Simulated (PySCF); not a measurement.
Computed IR spectrum (relative IR intensity) of a molecule C2H4F2Si. Geometry optimised at TPSSh-D3(BJ)/def2-SVP. Other conformers were not sampled. All values below come from PySCF with TPSSh-D3(BJ)/def2-SVP. Frequencies are harmonic and unscaled.

Lines under 2 % of the strongest are left out, and lines within 2 cm⁻¹ are merged.

ν (cm⁻¹): 325 (vw), 662 (m), 767 (m), 771 (m), 864 (w), 939 (vs), 975 (w), 1031 (s), 1220 (m), 1690 (s), 2281 (s), 3203 (vw) (against the strongest line: vs over 80 %, s over 45 %, m over 15 %, w over 4 %, vw less)

**Question.** Which structure fits?
A. C=C(F)[SiH2]F
B. F/C=C(/F)[SiH3]
C. C=C[SiH](F)F
D. F/C=C\[SiH2]F

**Answer.** D, F/C=C\[SiH2]F
